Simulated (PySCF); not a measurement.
```xyz
8

C      1.6211    -0.0024    -0.1137
B      0.2449    -0.0382    -0.0189
C     -1.2752    -0.0309     0.0879
H      2.2260    -0.9001    -0.1929
H      2.1789     0.9289    -0.1145
H     -1.6443    -0.5275     0.9881
H     -1.5821     1.0212     0.1548
H     -1.7692    -0.4511    -0.7909
```

Charge 0, multiplicity 1.

Q: Give the Mulliken and meta-Löwdin atomic charges from PBE0-D4/def2-TZVP in PySCF.

A: 
```json
[
 {"atom": "C1", "Mulliken (e)": "-0.31", "meta-Löwdin (e)": "-0.52"},
 {"atom": "B2", "Mulliken (e)": "-0.08", "meta-Löwdin (e)": "0.21"},
 {"atom": "C3", "Mulliken (e)": "-0.39", "meta-Löwdin (e)": "-0.47"},
 {"atom": "H4", "Mulliken (e)": "0.15", "meta-Löwdin (e)": "0.16"},
 {"atom": "H5", "Mulliken (e)": "0.15", "meta-Löwdin (e)": "0.16"},
 {"atom": "H6", "Mulliken (e)": "0.16", "meta-Löwdin (e)": "0.15"},
 {"atom": "H7", "Mulliken (e)": "0.16", "meta-Löwdin (e)": "0.17"},
 {"atom": "H8", "Mulliken (e)": "0.16", "meta-Löwdin (e)": "0.15"}
]
```
